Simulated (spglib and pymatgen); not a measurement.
**SrTl2Pd in Cmcm**

Space group Cmcm (No. 63); a = 4.4664 Å, b = 11.2531 Å, c = 8.2660 Å, α = 90.00°, β = 90.00°, γ = 90.00°

```tsv
atom	site	symmetry	x	y	z
Sr	4c	m2m	0.0000	0.4355	0.2500
Tl	8f	m..	0.0000	0.1472	0.0513
Pd	4c	m2m	0.0000	0.7188	0.2500
```

How many optical modes are there at Γ, of which symmetry, and which show in IR and Raman spectra?

Point group mmm, 8 atoms in the primitive cell, 24 modes. Γ = 4Ag + 3B1g + B2g + 4B3g + Au + 4B1u + 4B2u + 3B3u. Acoustic: B1u + B2u + B3u. IR active: 3B1u + 3B2u + 2B3u. Raman active: 4Ag + 3B1g + B2g + 4B3g. Silent: Au. (Labels as in phonopy's character tables, standard setting.)

Can this crystal be polar, piezoelectric or chiral, and how many independent tensor components has it?


```
Property                                                                                Value
------------------------  -------------------------------------------------------------------
Point group                                                                               mmm
Centre of inversion                                                                       yes
Chiral (Sohncke) group                                                                     no
Spontaneous polarisation                                                            forbidden
Dielectric tensor                                       3 independent; non-zero ε11, ε22, ε33
Piezoelectric tensor                                                                 all zero
Elastic tensor            9 independent; non-zero C11, C12, C13, C22, C23, C33, C44, C55, C66
```

(Cartesian frame: a along x, b in the xy plane; Voigt indices.)

Coordinates from mp-1079862 of the Materials Project (computed, not measured). By spglib and pymatgen, symprec 0.01 Å.
